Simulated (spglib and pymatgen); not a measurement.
Sm(SiPt)₂: a form to analyse

A powder of Sm(SiPt)2 is tetragonal.

Simulated powder pattern, Ag Kα, λ = 0.560885 Å (kinematic, ideal powder, no thermal factors, no anomalous dispersion; the 18 strongest lines at most, above 1 %, up to 2θ = 30°):

```
2θ (°)  I/Imax (%)
------  ----------
9.78            28
10.05           31
11.29           82
12.42           74
12.63          100
15.31           79
16.98           30
18.06           25
18.20           24
18.35           14
19.76           42
21.72           30
22.47           34
23.76           23
24.54           21
25.20           29
27.70           15
29.53           12
```

Assign Miller indices and find the cell.

Centring P, a = 4.210 Å, b = 4.210 Å, c = 9.867 Å, α = 90.00°, β = 90.00°, γ = 90.00°. Lines: 9.78° (003), 10.05° (102), 11.29° (111), 12.42° (103), 12.63° (112), 15.31° (200), 16.98° (114), 18.06° (105), 18.20° (203), 18.35° (212), 19.76° (213), 21.72° (220), 22.47° (116)+(205), 23.76° (215), 24.54° (311), 25.20° (312), 27.70° (314), 29.53° (323). The structure behind the pattern has space group P4/nmm, origin choice 1 (No. 129); the lines alone need not fix it.

Structure: Materials Project mp-10298, relaxed with DFT. (spglib and pymatgen; tolerance 0.01 Å.)
